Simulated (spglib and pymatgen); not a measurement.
## RbCuCl$_{3}$: a form to analyse

Space group Pbcn (No. 60); a = 7.0464 Å, b = 11.8080 Å, c = 6.2272 Å, α = 90.00°, β = 90.00°, γ = 90.00°

```tsv
atom	site	symmetry	x	y	z
Rb	4c	.2.	0.0000	0.3384	0.2500
Cu	4a	-1	0.0000	0.0000	0.0000
Cl	4c	.2.	0.0000	0.1475	0.7500
Cl	8d	1	0.2422	0.0858	0.3172
```

Q: Treat the ions as point charges Rb +1, Cu +2, Cl -1: what are the Madelung potentials and the lattice sum per formula unit?

A: Ewald energy -34.74 eV per RbCuCl3 (-3352 kJ/mol). Potentials: Rb (4c) -8.01 V, Cu (4a) -16.09 V, Cl (4c) 10.29 V, Cl (8d) 9.51 V (zero of potential: the cell average). This is the point-charge term alone, without repulsion, polarisation or covalency.

Coordinates from mp-23055 of the Materials Project (computed, not measured). By spglib and pymatgen, symprec 0.01 Å.
